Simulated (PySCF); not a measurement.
Gas-phase reaction: GaH₃.NH₃ + 3 Cl ⇌ GaCl₃ + NH + 5 H

Computed with PySCF (xtb for GFN2) and rigid-rotor harmonic-oscillator thermochemistry at 1 bar. † marks an energy on the PBE0/def2-TZVP geometry and frequencies; other levels use their own. CCSD(T) freezes the core. 6-31G* has spherical d functions here. Open shells (unrestricted): Cl (multiplicity 2, electronic degeneracy 6), NH (multiplicity 3), H (multiplicity 2); the rest are closed-shell singlets. GFN2 has no spin-polarisation term. Spin-orbit splitting is ignored; it lowers the true energy and changes the entropy of Cl. B3LYP is the form with VWN-RPA correlation. Ga: all electrons, no relativistic terms. Adducts (GaH₃.NH₃) have no counterpoise correction, and HF, PBE, BLYP, B3LYP and PBE0 lack dispersion. GaH₃.NH₃: computed as isolated molecules; such fragments, hydroxides, amides, oligomers or adducts are transient or little studied in the gas. CCSD(T) isn't extrapolated to the basis-set limit; its ΔH°(298 K) is 616.9 kJ in def2-SVP and 631.3 kJ in def2-TZVPP. The harmonic model lacks anharmonicity and excited electronic states, which grow with temperature; levels with a mode under 35 cm⁻¹ are left out. Soft modes under 120 cm⁻¹ make the harmonic entropy rough for GaH₃.NH₃.

ΔH° and ΔS° at 298 K: B3LYP/6-31G* 672 kJ, 293 J/K; B3LYP/def2-TZVP† 652 kJ, 292 J/K; CCSD(T)/def2-SVP† 617 kJ, 292 J/K; CCSD(T)/def2-TZVPP† 631 kJ, 292 J/K; GFN2-xTB 942 kJ, 295 J/K.

Task: With the heat capacities included, give log10 K (1 bar) at 600, 1000, 1400, 1800, 2000 K from B3LYP/6-31G*, B3LYP/def2-TZVP†, CCSD(T)/def2-SVP†, CCSD(T)/def2-TZVPP†, GFN2-xTB.

Result: 
```json
[
 {"T (K)": "600", "B3LYP/6-31G*": "-42.6", "B3LYP/def2-TZVP†": "-40.9", "CCSD(T)/def2-SVP†": "-37.9", "CCSD(T)/def2-TZVPP†": "-39.1", "GFN2-xTB": "-66.0"},
 {"T (K)": "1000", "B3LYP/6-31G*": "-18.5", "B3LYP/def2-TZVP†": "-17.5", "CCSD(T)/def2-SVP†": "-15.7", "CCSD(T)/def2-TZVPP†": "-16.4", "GFN2-xTB": "-32.6"},
 {"T (K)": "1400", "B3LYP/6-31G*": "-8.0", "B3LYP/def2-TZVP†": "-7.4", "CCSD(T)/def2-SVP†": "-6.0", "CCSD(T)/def2-TZVPP†": "-6.6", "GFN2-xTB": "-18.2"},
 {"T (K)": "1800", "B3LYP/6-31G*": "-2.2", "B3LYP/def2-TZVP†": "-1.7", "CCSD(T)/def2-SVP†": "-0.7", "CCSD(T)/def2-TZVPP†": "-1.1", "GFN2-xTB": "-10.1"},
 {"T (K)": "2000", "B3LYP/6-31G*": "-0.2", "B3LYP/def2-TZVP†": "0.3", "CCSD(T)/def2-SVP†": "1.2", "CCSD(T)/def2-TZVPP†": "0.8", "GFN2-xTB": "-7.3"}
]
```
